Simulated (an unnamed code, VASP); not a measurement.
# GaSb2AsHSe3Cl (H-GaAs-Cl chair under Sb2Se3 quintuple layer, AC): VASP beside the unnamed code, part 2 of 2

One calculation is typed for both programs; each brings its own data sets. How far apart do they land? Of the first pair: The structure shown is the start of the unnamed-code relaxation below; VASP solves that cell, so the two are compared at the walk's first step.

VASP 6.6.1 and the unnamed code.

So far: Set-up; the unnamed code: relaxation, PBEsol with D3(BJ).

## (3) VASP: single point, PBEsol with D3(BJ), start cell, pair 1

Level of this step: PBEsol with D3(BJ); plane waves and PAW (Cl, As, Ga_d, H, Se, Sb) (VASP).

The same cell, functional, mesh and smearing now go to VASP, with its own data sets.

Lines of VASP's logs that name or quote its potential files are left out.

Contents of INCAR:

```
SYSTEM = GaSb2AsHSe3Cl
PREC = Accurate
ENCUT = 400
EDIFF = 1E-06
NELM = 120
ISMEAR = -1
SIGMA = 0.05
LREAL = .FALSE.
ALGO = Normal
GGA = PS
IVDW = 12
NBANDS = 36
LORBIT = 11
LWAVE = .FALSE.
LCHARG = .FALSE.
ISIF = 2
LDIPOL = .TRUE.
IDIPOL = 3
DIPOL = 0.5 0.5 0.498
LVHAR = .TRUE.
LASPH = .TRUE.
GGA_COMPAT = .FALSE.
EFERMI = MIDGAP
NELMDL = -8
KPAR = 2
```

Contents of POSCAR:

```
GaSb2AsHSe3Cl
1.0
    4.0232500000      0.0000000000      0.0000000000
   -2.0116250000      3.4842370000      0.0000000000
    0.0000000000      0.0000000000     59.8433330000
Cl As Ga H Se Sb
1 1 1 1 3 2
Direct
    0.6666666188      0.3333332377      0.3793237920
    0.6666666188      0.3333332377      0.4162535533
    0.3333332377      0.6666664753      0.4296774881
    0.3333332377      0.6666664753      0.4552442458
    0.0000000000      0.0000000000      0.5003620537
    0.6666666188      0.3333332377      0.5605191308
    0.3333332377      0.6666664753      0.6206762080
    0.3333332377      0.6666664753      0.5279340474
    0.0000000000      0.0000000000      0.5931042143
```

Contents of KPOINTS:

```
Automatic mesh
0
Gamma
12 12 1
0 0 0
```

Potentials, in the order of the species: Cl, As, Ga_d, H, Se and Sb (PBE family, release 64).

Launch:

```bash
> mpirun -np 2 vasp_std
```

Numbers of over 12 decimals in the logs are rounded to 6 here.

The program printed:

```text
[banner, memory and clock lines left out]
running    2 mpi-ranks, on    1 nodes
 distrk:  each k-point on    1 cores,    2 groups
 distr:  one band on    1 cores,    1 groups

 POSCAR found type information on POSCAR ClAsGaH SeSb
 POSCAR found :  6 types and       9 ions
|                                                                             |
|               ----> ADVICE to this user running VASP <----                  |
|                                                                             |
|     You enforced a specific xc type in the INCAR file but a different       |
|     [... a line on the potential file left out ...]
|     I HOPE YOU KNOW WHAT YOU ARE DOING!                                     |
|                                                                             |

 LDA part: xc-table for (Slater+PW92), standard interpolation
|                                                                             |
|           W    W    AA    RRRRR   N    N  II  N    N   GGGG   !!!           |
|           W    W   A  A   R    R  NN   N  II  NN   N  G    G  !!!           |
|           W    W  A    A  R    R  N N  N  II  N N  N  G       !!!           |
|           W WW W  AAAAAA  RRRRR   N  N N  II  N  N N  G  GGG   !            |
|           WW  WW  A    A  R   R   N   NN  II  N   NN  G    G                |
|           W    W  A    A  R    R  N    N  II  N    N   GGGG   !!!           |
|                                                                             |
|     One of the lattice vectors is very long (>50 A), but AMIN is rather     |
|     large. This can spoil convergence since charge sloshing might occur     |
|     along the long lattice vector. If problems with convergence are         |
|     observed, try to decrease AMIN to a smaller value (e.g. 0.01).          |
|     Note: This warning only applies if the self-consistency cycle is        |
|     used.                                                                   |
|                                                                             |

 POSCAR, INCAR and KPOINTS ok, starting setup
 FFT: planning ... GRIDC
 FFT: planning ... GRID_SOFT
 FFT: planning ... GRID
 WAVECAR not read
 entering main loop
       N       E                     dE             d eps       ncg     rms          rms(c)
DAV:   1     0.366478730544E+03    0.36648E+03   -0.16179E+04  1552   0.891E+02
DAV:   2     0.247251995052E+02   -0.34175E+03   -0.33379E+03  2004   0.198E+02
DAV:   3    -0.343099782302E+02   -0.59035E+02   -0.58158E+02  1672   0.844E+01
DAV:   4    -0.371532682688E+02   -0.28433E+01   -0.28196E+01  1876   0.232E+01
DAV:   5    -0.372240157081E+02   -0.70747E-01   -0.70462E-01  1768   0.311E+00
DAV:   6    -0.372274332085E+02   -0.34175E-02   -0.34163E-02  2052   0.713E-01
DAV:   7    -0.372274619682E+02   -0.28760E-04   -0.28753E-04  1816   0.657E-02
DAV:   8    -0.372274630552E+02   -0.10871E-05   -0.10872E-05  1732   0.130E-02    0.854E+00
DAV:   9    -0.362737130195E+02    0.95375E+00   -0.12778E+00  1660   0.695E+00    0.565E+00
DAV:  10    -0.361713929908E+02    0.10232E+00   -0.10431E+00  1676   0.500E+00    0.138E+00
DAV:  11    -0.361566517860E+02    0.14741E-01   -0.41205E-01  1612   0.333E+00    0.672E-01
DAV:  12    -0.361644598643E+02   -0.78081E-02   -0.44623E-01  1664   0.232E+00    0.577E-01
DAV:  13    -0.361449246693E+02    0.19535E-01   -0.26742E-01  1676   0.172E+00    0.275E-01
DAV:  14    -0.361445703797E+02    0.35429E-03   -0.19442E-02  1604   0.554E-01    0.189E-01
[...]
DAV:  28    -0.361452009888E+02   -0.12387E-05   -0.13437E-06  1160   0.642E-03    0.938E-03
DAV:  29    -0.361452074632E+02   -0.64744E-05   -0.13177E-06  1204   0.530E-03    0.340E-03
DAV:  30    -0.361452132260E+02   -0.57628E-05   -0.35073E-07   928   0.318E-03    0.341E-03
DAV:  31    -0.361452189491E+02   -0.57231E-05   -0.24929E-07  1068   0.293E-03    0.155E-03
DAV:  32    -0.361452202735E+02   -0.13245E-05   -0.13532E-07   812   0.175E-03    0.155E-03
DAV:  33    -0.361452225759E+02   -0.23023E-05   -0.65646E-08   908   0.115E-03    0.144E-03
DAV:  34    -0.361452236816E+02   -0.11058E-05   -0.31515E-08   872   0.977E-04    0.958E-04
DAV:  35    -0.361452240762E+02   -0.39455E-06   -0.14280E-08   688   0.640E-04
   1 F= -.38110401E+02 E0= -.38110362E+02  d E =-.767945E-04
```

OUTCAR, selected parts (step 3):

```text
ion  position               nearest neighbor table
   1  0.667  0.333  0.379-   2 2.21
   2  0.667  0.333  0.416-   1 2.21   3 2.46   3 2.46   3 2.46
   3  0.333  0.667  0.430-   4 1.53   2 2.46   2 2.46   2 2.46
   4  0.333  0.667  0.455-   3 1.53
   5  0.000  0.000  0.500-   8 2.85   8 2.85   8 2.85
   6  0.667  0.333  0.561-   8 3.03   8 3.03   9 3.03   9 3.03   8 3.03   9 3.03
   7  0.333  0.667  0.621-   9 2.85   9 2.85   9 2.85
   8  0.333  0.667  0.528-   5 2.85   5 2.85   5 2.85   6 3.03   6 3.03   6 3.03
   9  0.000  0.000  0.593-   7 2.85   7 2.85   7 2.85   6 3.03   6 3.03   6 3.03

  LATTYP: Found a hexagonal cell.
 ALAT       =     4.0232500000
 C/A-ratio  =    14.8743759398

 Subroutine GETGRP returns: Found  6 space group operations
 (whereof  6 operations were pure point group operations)

The static configuration has the point symmetry C_3v.

 Found     19 irreducible k-points:

   k-points           NKPTS =     19   k-points in BZ     NKDIM =     19   number of bands    NBANDS=     36

   dimension x,y,z NGX =    28 NGY =   28 NGZ =  392
   dimension x,y,z NGXF=    56 NGYF=   56 NGZF=  784

   ENCUT  =  400.0 eV  29.40 Ry    5.42 a.u.   6.56  6.56 97.59*2*pi/ulx,y,z

   NELECT =      54.0000    total number of electrons

 k-points in reciprocal lattice and weights: Automatic mesh
   0.00000000  0.00000000  0.00000000       0.007
   0.08333333  0.00000000  0.00000000       0.042
   0.16666667  0.00000000  0.00000000       0.042
   0.25000000 -0.00000000  0.00000000       0.042
   0.33333333  0.00000000  0.00000000       0.042
   0.41666667  0.00000000  0.00000000       0.042
   0.50000000 -0.00000000  0.00000000       0.021
   0.08333333  0.08333333  0.00000000       0.042
   0.16666667  0.08333333  0.00000000       0.083
[...]
0.33333333  0.25000000  0.00000000       0.083
   0.33333333  0.33333333  0.00000000       0.014

 dipolmoment           0.000000      0.000000     -0.060104 electrons x Angstroem

 average (electrostatic) potential at core
       1 -98.6614       2 -57.7471       3 -72.8206       4 -38.5823       5 -61.2851
       6 -61.1780       7 -61.2761       8 -96.2986       9 -96.3005

 E-fermi :  -2.9917

 k-point     1 :       0.0000    0.0000    0.0000
  band No.  band energies     occupation
    ...
     23      -4.3916      2.00000
     24      -4.3916      2.00000
     25      -3.6622      2.00000
     26      -3.2981      1.99564
     27      -3.2981      1.99564
     28      -2.7489      0.01544
     29      -1.8495      0.00000
     30      -1.8241      0.00000
     31      -1.8241      0.00000
     32      -1.0032      0.00000
    ...

 k-point     2 :       0.0833    0.0000    0.0000
  band No.  band energies     occupation
    ...
     23      -4.3480      2.00000
     24      -4.0700      2.00000
     25      -3.8100      2.00000
     26      -3.4170      1.99960
     27      -3.4056      1.99949
     28      -2.3663      0.00001
     29      -1.9476      0.00000
     30      -1.7230      0.00000
     31      -1.2738      0.00000
     32      -1.0811      0.00000
    ...

 k-point     3 :       0.1667    0.0000    0.0000
  band No.  band energies     occupation
    ...
     23      -4.4755      2.00000
     24      -4.3519      2.00000
     25      -3.9385      2.00000
     26      -3.6567      2.00000
     27      -3.5953      1.99999
     28      -2.1344      0.00000
     29      -1.5203      0.00000
     30      -1.5061      0.00000
     31      -0.9201      0.00000
     32      -0.8345      0.00000
    ...

 Edisp (eV)   -1.96518

  Total      -4.67278    -4.67278    -7.00072     0.00000     0.00000     0.00000
  in kB      -8.92452    -8.92453   -13.37066     0.00000     0.00000     0.00000
  external pressure =      -10.41 kB  Pullay stress =        0.00 kB

  energy-cutoff  :      400.00
  volume of cell :      838.88
      direct lattice vectors                 reciprocal lattice vectors
     4.023250000  0.000000000  0.000000000     0.248555272  0.143503441  0.000000000
    -2.011625000  3.484237000  0.000000000     0.000000000  0.287006883  0.000000000
     0.000000000  0.000000000 59.843333000     0.000000000  0.000000000  0.016710299

 POSITION                                       TOTAL-FORCE (eV/Angst)
 -----------------------------------------------------------------------------------
      2.01162      1.16141     22.70000         0.000000     -0.000000      0.656579
      2.01162      1.16141     24.91000         0.000000      0.000000     -0.389358
      0.00000      2.32282     25.71333        -0.000000     -0.000000     -0.632934
      0.00000      2.32282     27.24333         0.000000      0.000000      0.506064
      0.00000      0.00000     29.94333        -0.000000      0.000000      0.784277
      2.01162      1.16141     33.54333        -0.000000      0.000000     -0.005190
      0.00000      2.32282     37.14333         0.000000      0.000000     -0.877951
      0.00000      2.32282     31.59333        -0.000000     -0.000000     -0.307359
      0.00000      0.00000     35.49333        -0.000000      0.000000      0.265871
 -----------------------------------------------------------------------------------
    total drift:                                0.000003      0.001210      0.000488

  FREE ENERGIE OF THE ION-ELECTRON SYSTEM (eV)
  ---------------------------------------------------
  free  energy   TOTEN  =       -38.1104007335 eV

  energy  without entropy=      -38.1103239390  energy(sigma->0) =      -38.11036234

 vacuum level on the upper side and lower side of the slab         2.032         2.808

 total charge
# of ion       s       p       d       tot
------------------------------------------
    1        1.601   3.433   0.000   5.034
    2        1.218   1.489   0.058   2.765
    3        0.896   0.895   9.990  11.780
    4        0.526   0.011   0.000   0.537
    5        1.491   2.222   0.021   3.734
    6        1.480   2.264   0.026   3.770
    7        1.490   2.225   0.021   3.736
    8        1.317   0.886   0.053   2.256
    9        1.318   0.885   0.053   2.256
--------------------------------------------------
tot         11.338  14.310  10.222  35.869

[... 3 further parts left out ...]
```

## (4) Side by side

Known differences besides the potentials themselves: the unnamed code cuts the interaction across the vacuum, VASP repeats the sheet with a dipole correction (LDIPOL); the data sets hold 114 valence electrons in the unnamed code (on its default PAW (the set named soft_2) files) and 54 in VASP; the cutoff is 420 eV in the unnamed code and 400 eV in VASP; the unnamed code makes its cores anew for this functional, VASP keeps those of its PBE data sets. Total energies have different zeros and are not compared.

Forces (eV/Å; atoms numbered as in POSCAR):

```
atom       unnamed x, y, z          VASP x, y, z
 Cl1   0.000, 0.000, 0.685   0.000, 0.000, 0.657
 As2  0.000, 0.000, -0.408  0.000, 0.000, -0.389
 Ga3  0.000, 0.000, -0.670  0.000, 0.000, -0.633
  H4   0.000, 0.000, 0.534   0.000, 0.000, 0.506
 Se5   0.000, 0.000, 0.802   0.000, 0.000, 0.784
 Se6  0.000, 0.000, -0.005  0.000, 0.000, -0.005
 Se7  0.000, 0.000, -0.896  0.000, 0.000, -0.878
 Sb8  0.000, 0.000, -0.333  0.000, 0.000, -0.307
 Sb9   0.000, 0.000, 0.291   0.000, 0.000, 0.266
```

The forces differ by 14 meV/Å r.m.s., which is 4.4 % of the r.m.s. force of 0.321 eV/Å (both taken over all components). Where the cell holds vacuum, a pressure given here is an average over it and none of the material.

## (5) the unnamed code: relaxation, PBEsol with D3(BJ)

This run makes the geometry at which the two programs are then compared.

The structure compared here is the end of the unnamed-code relaxation.

This is the run of step 2 again, met here at its other cell.

## (6) VASP: single point, PBEsol with D3(BJ), relaxed cell, pair 2

The same cell, functional, mesh and smearing now go to VASP, with its own data sets.

INCAR is that of step 3.

Contents of POSCAR:

```
GaSb2AsHSe3Cl
1.0
    3.9668543802      0.0000000000      0.0000000000
   -1.9834271901      3.4353966664      0.0000000000
    0.0000000000      0.0000000000     59.8433333337
Cl As Ga H Se Sb
1 1 1 1 3 2
Direct
    0.6666666667      0.3333333333      0.3902729590
    0.6666666667      0.3333333333      0.4264741184
    0.3333333333      0.6666666667      0.4395811555
    0.3333333333      0.6666666667      0.4656874083
    0.0000000000      0.0000000000      0.4953221505
    0.6666666667      0.3333333333      0.5521947207
    0.3333333333      0.6666666667      0.6091458284
    0.3333333333      0.6666666667      0.5212576474
    0.0000000000      0.0000000000      0.5831587593
```

KPOINTS is that of step 3.

Launch:

```bash
> mpirun -np 2 vasp_std
```

The program printed:

```text
[banner, memory and clock lines left out]
running    2 mpi-ranks, on    1 nodes
[...]
[... a notice as in an earlier step ...]

 LDA part: xc-table for (Slater+PW92), standard interpolation
 [... a notice as in an earlier step ...]

 POSCAR, INCAR and KPOINTS ok, starting setup
[...]
entering main loop
       N       E                     dE             d eps       ncg     rms          rms(c)
DAV:   1     0.377630207487E+03    0.37763E+03   -0.16247E+04  1552   0.896E+02
DAV:   2     0.250686197679E+02   -0.35256E+03   -0.34367E+03  2024   0.201E+02
DAV:   3    -0.344112876779E+02   -0.59480E+02   -0.58750E+02  1688   0.860E+01
DAV:   4    -0.371919995983E+02   -0.27807E+01   -0.27632E+01  1828   0.233E+01
[...]
DAV:  29    -0.362591663381E+02   -0.30060E-05   -0.96122E-08   932   0.139E-03    0.622E-04
DAV:  30    -0.362591695240E+02   -0.31859E-05   -0.68340E-08  1048   0.114E-03    0.715E-04
DAV:  31    -0.362591700509E+02   -0.52689E-06   -0.23693E-08   796   0.759E-04
   1 F= -.38454693E+02 E0= -.38454555E+02  d E =-.277352E-03
```

From OUTCAR (step 6):

```text
 Edisp (eV)   -2.19552

  Total      -0.04204    -0.04204    -0.01280     0.00000     0.00000     0.00000
  in kB      -0.08258    -0.08258    -0.02514     0.00000     0.00000     0.00000
  external pressure =       -0.06 kB  Pullay stress =        0.00 kB

 POSITION                                       TOTAL-FORCE (eV/Angst)
 -----------------------------------------------------------------------------------
      1.98343      1.14513     23.35523         0.000000     -0.000000     -0.040452
      1.98343      1.14513     25.52163        -0.000000     -0.000000      0.030083
     -0.00000      2.29026     26.30600         0.000000     -0.000000      0.033442
     -0.00000      2.29026     27.86829         0.000000     -0.000000     -0.023044
      0.00000      0.00000     29.64173         0.000000     -0.000000     -0.030125
      1.98343      1.14513     33.04517        -0.000000     -0.000000     -0.000228
     -0.00000      2.29026     36.45332         0.000000     -0.000000      0.030387
     -0.00000      2.29026     31.19380        -0.000000      0.000000      0.035641
      0.00000      0.00000     34.89816         0.000000     -0.000000     -0.035704
 -----------------------------------------------------------------------------------
    total drift:                               -0.000001      0.000000      0.000750

  FREE ENERGIE OF THE ION-ELECTRON SYSTEM (eV)
  ---------------------------------------------------
  free  energy   TOTEN  =       -38.4546934631 eV

  energy  without entropy=      -38.4544161110  energy(sigma->0) =      -38.45455479

[... 1 part as in an earlier step ...]

[... 2 further parts left out ...]
[key lines of the parts left out:]
E-fermi :  -2.8333
```

## (7) Comparison

What differs besides the data sets and the points named for the pairs above, as far as they apply: the data sets hold 114 valence electrons in the unnamed code (on its default PAW (the set named soft_2) files) and 54 in VASP. Total energies have different zeros and are not compared.

The two programs side by side:

```
              quantity  unnamed  VASP  difference
gap on the k mesh (eV)   0.486  0.471      +0.014
```

The largest component of a force difference here is 42 meV/Å. A gap on the mesh is an upper bound, since the band edges may lie between its points. Where the cell holds vacuum, a pressure given here is an average over it and none of the material.

## (8) Outcome

| Property | Result |
| --- | --- |
| r.m.s. force difference (single point, PBEsol with D3(BJ), start cell, pair 1) | 4.4 % of the r.m.s. force |
| r.m.s. force difference (single point, PBEsol with D3(BJ), relaxed cell, pair 2) | 18 meV/Å |

**Reading.** The r.m.s. force difference is 18 meV/Å (single point, PBEsol with D3(BJ), relaxed cell, pair 2), beyond the 12 meV/Å picked in this series as the mark of a large difference. The data sets hold unlike numbers of valence electrons (114 in the unnamed code and 54 in VASP), so part of the differences may come from the potentials. What causes the difference of the single point, PBEsol with D3(BJ), start cell, pair 1 pair stays open here. What causes the difference of the single point, PBEsol with D3(BJ), relaxed cell, pair 2 pair stays open here. Such differences can come from data sets, numerical settings and the points named under the comparisons, not from the functional's error against experiment.

[Lines on the potential files, build, host, timing and source positions are cut from VASP's logs without a mark.]

[Logs are printed without paths, hosts, clocks, repeated set-up lines and the standing remarks that a program may print on its own settings, such as how far it seeks lower states.]

[Hosts, paths, dates, database ids (printed as entryN), source tags and the programs' standing remarks are cut or masked in the printed files.]

[VASP runs that did not converge can be left out without a line of their own.]
